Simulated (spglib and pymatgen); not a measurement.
Space group R-3m, hexagonal axes (No. 166); a = b = 3.5867 Å, c = 25.5429 Å, α = β = 90.00°, γ = 120.00°

| atom | site | symmetry | x | y | z |
|---|---|---|---|---|---|
| Dy | 3a | -3m | 0.0000 | 0.0000 | 0.0000 |
| Dy | 6c | 3m | 0.0000 | 0.0000 | 0.2220 |

**Question.** Do the factor-group analysis of the Γ-point phonons.

**Answer.** Point group -3m, 3 atoms in the primitive cell, 9 modes. Γ = A1g + Eg + 2A2u + 2Eu. Acoustic: A2u + Eu. IR active: A2u + Eu. Raman active: A1g + Eg. Silent: none. (Labels as in phonopy's character tables, standard setting.)

Structure: Materials Project mp-10658, relaxed with DFT. Worked out with spglib and pymatgen to 0.01 Å.
